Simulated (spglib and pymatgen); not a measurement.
# LuSF in R-3m

Space group R-3m, hexagonal axes (No. 166); a = b = 3.9257 Å, c = 24.5663 Å, α = β = 90.00°, γ = 120.00°

```json
[
 {"atom": "Lu", "site": "3a", "symmetry": "-3m", "x": "0.0000", "y": "0.0000", "z": "0.0000"},
 {"atom": "Lu", "site": "3b", "symmetry": "-3m", "x": "0.0000", "y": "0.0000", "z": "0.5000"},
 {"atom": "S", "site": "6c", "symmetry": "3m", "x": "0.0000", "y": "0.0000", "z": "0.3911"},
 {"atom": "F", "site": "6c", "symmetry": "3m", "x": "0.0000", "y": "0.0000", "z": "0.1676"}
]
```

**Question.** Do the factor-group analysis of the Γ-point phonons.

**Answer.** Point group -3m, 6 atoms in the primitive cell, 18 modes. Γ = 2A1g + 2Eg + 4A2u + 4Eu. Acoustic: A2u + Eu. IR active: 3A2u + 3Eu. Raman active: 2A1g + 2Eg. Silent: none. (Labels as in phonopy's character tables, standard setting.)

**Question.** Can this crystal be polar, piezoelectric or chiral, and how many independent tensor components has it?

**Answer.** Point group: -3m
Centre of inversion: yes
Chiral (Sohncke) group: no
Spontaneous polarisation: forbidden
Dielectric tensor: 2 independent; non-zero ε11, ε22, ε33
Piezoelectric tensor: all zero
Elastic tensor: 6 independent; non-zero C11, C12, C13, C14, C22, C23, C24, C33, C44, C55, C56, C66

(Cartesian frame: a along x, b in the xy plane; Voigt indices.)

The structure is the DFT-relaxed one (GGA, GGA+U or r2SCAN) of Materials Project entry mp-555850. (spglib and pymatgen; tolerance 0.01 Å.)
